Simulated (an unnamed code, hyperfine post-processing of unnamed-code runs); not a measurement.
# Reading the 31P spectrum of Li5Fe4P4O16F

Calculated values: DFT, r2SCAN, plane-wave PAW, default files (PAW set soft_2), collinear spin, scalar-relativistic (unnamed code), contact and point-dipole shifts scaled to 298 K with Θ = 0 K (a pure Curie law); spin-only moments, above the ordering temperature.

```
Fe P F O Li
1.0
    -5.56133    5.56133    2.67193
     5.56133   -5.56133    2.67193
     5.56133    5.56133   -2.67193
Fe P F O Li
4 4 1 16 5
Direct
  0.08083 0.80371 0.98756
  0.19629 0.18386 0.27713
  0.90673 0.91917 0.72287
  0.81614 0.09327 0.01244
  0.47108 0.26839 0.66773
  0.19665 0.52892 0.79731
  0.73161 0.39935 0.20269
  0.60065 0.80335 0.33227
  0.00000 0.00000 0.00000
  0.32034 0.20919 0.79661
  0.77565 0.58233 0.73233
  0.79614 0.28979 0.11634
  0.71021 0.82656 0.50635
  0.46824 0.08166 0.64370
  0.17546 0.53176 0.61342
  0.47627 0.67966 0.88885
  0.95668 0.22435 0.80668
  0.41767 0.15000 0.19332
  0.79081 0.58742 0.11115
  0.91834 0.56204 0.38658
  0.43796 0.82454 0.35630
  0.32021 0.20386 0.49365
  0.17344 0.67979 0.88366
  0.85000 0.04332 0.26767
  0.41258 0.52373 0.20339
  0.06263 0.68032 0.62759
  0.56496 0.93737 0.61769
  0.31968 0.94727 0.38231
  0.05273 0.43504 0.37241
  0.50000 0.50000 0.00000
```

31P MAS at 9.4 T (162.2 MHz), 20 kHz, 298 K; contact and dipolar shift alone, no orbital or quadrupolar part; lines under 1.5 % of the strongest are left out. Lines of the NMR spectrum (strongest = 100):

```csv
position (ppm),intensity
10184.4,1.8
10307.7,5.5
10431.0,14
10554.4,30
10677.7,49
10801.0,55
10924.4,44
11047.7,46
11171.0,53
11294.3,61
11417.7,84
11541.0,100
11664.3,90
11787.7,70
11911.0,73
12034.3,63
12157.7,34
12281.0,14
12404.3,4.5
```

**Question.** Which lines are isotropic ones rather than spinning sidebands, and which P atoms give them?

Sidebands are spaced by 123 ppm (the spinning rate over the resonance of 162.2 MHz). An isotropic line need not be the tallest: it is the area-weighted centre of its own family of sidebands, and the one that stays put when the rate is changed. Isotropic shifts: 11418 ppm for atom 5 and the 3 atoms equivalent to it (4 Fe through links of 122 to 128° (3) and 170° (1)), reduced anisotropy -1009 ppm.

Wall times in the study that this comes from, which may hold more runs than are used here (unnamed code, Li5Fe4P4O16F, 30 atoms, k-mesh 4×4×4), all on 4 threads of AMD EPYC 9R45 (Zen 5), shared host:

| run | level | charge | cutoff | runs | wall time |
| --- | --- | --- | --- | --- | --- |
| relaxation of atoms and fields at the nuclei | r2SCAN, spin-polarised | 0 | 500 eV | 1 | 8.2 min |
| SCF and fields at the nuclei | r2SCAN, spin-polarised | 0 | 500 eV | 2 | 53 s to 2 min each |
| SCF and fields at the nuclei | PBEsol, spin-polarised | 0 | 420 eV | 1 | 14 s |
| SCF and fields at the nuclei | PBEsol+U, spin-polarised | 0 | 420 eV | 1 | 34 s |
| SCF and fields at the nuclei (altered settings) | r2SCAN, spin-polarised | -1 | 500 eV | 1 | 47 s |

[Logs are printed without paths, hosts, clocks, repeated set-up lines and the standing remarks that a program may print on its own settings, such as how far it seeks lower states.]

[Hosts, paths, dates, database ids (printed as entryN), source tags and the programs' standing remarks are cut or masked in the printed files.]
